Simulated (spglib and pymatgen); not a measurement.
Space group P2₁/c (No. 14); a = 8.913 Å, b = 13.072 Å, c = 9.070 Å, α = 90.00°, β = 119.77°, γ = 90.00°

```json
[
 {"atom": "Na", "site": "4e", "symmetry": "1", "x": "0.0060", "y": "0.8475", "z": "0.0233"},
 {"atom": "Na", "site": "4e", "symmetry": "1", "x": "0.2297", "y": "0.5573", "z": "0.0292"},
 {"atom": "Na", "site": "4e", "symmetry": "1", "x": "0.4717", "y": "0.2691", "z": "0.2304"},
 {"atom": "Ge", "site": "4e", "symmetry": "1", "x": "0.6536", "y": "0.0100", "z": "0.0349"},
 {"atom": "Te", "site": "4e", "symmetry": "1", "x": "0.7512", "y": "0.1983", "z": "0.1352"},
 {"atom": "Te", "site": "4e", "symmetry": "1", "x": "0.3423", "y": "0.0287", "z": "0.2453"},
 {"atom": "Te", "site": "4e", "symmetry": "1", "x": "0.1577", "y": "0.3763", "z": "0.2313"}
]
```

Q: List the strongest reflections for Fe Kα radiation (λ = 1.93735 Å).

A: Simulated powder pattern, Fe Kα, λ = 1.93735 Å (kinematic, ideal powder, no thermal factors, no anomalous dispersion; the 30 strongest lines at most, above 1 %, up to 2θ = 90°):

```tsv
2θ (°)	d (Å)	I/Imax (%)	hkl
16.52	6.745	56	(011)
16.67	6.683	25	(-1 1 1)
17.05	6.536	24	(020)
22.37	4.993	31	(120)
26.14	4.284	22	(-1 1 2)
26.55	4.218	95	(-2 1 1)
28.49	3.937	31	(002)
29.00	3.869	54	(200)
29.53	3.801	51	(-1 3 1)
29.56	3.797	52	(130)
29.78	3.769	37	(012)
30.25	3.713	39	(121)
35.91	3.142	35	(-1 3 2)
36.01	3.134	100	(131)
37.51	3.013	24	(-1 4 1)
37.54	3.011	44	(140)
38.71	2.923	23	(-3 0 2)
39.22	2.886	67	(-2 1 3)
39.45	2.870	25	(211)
39.79	2.846	19	(-3 1 1)
42.58	2.668	29	(-3 2 2)
45.96	2.481	18	(051)
46.44	2.457	26	(-1 3 3)
47.63	2.399	21	(320)
53.44	2.154	18	(-1 1 4)
54.40	2.119	28	(-4 1 3)
54.94	2.100	37	(061)
56.50	2.046	18	(321)+(043)
57.17	2.025	20	(340)
59.11	1.964	26	(-1 5 3)+(-1 6 2)
```

Coordinates from mp-16930 of the Materials Project (computed, not measured). By spglib and pymatgen, symprec 0.01 Å.
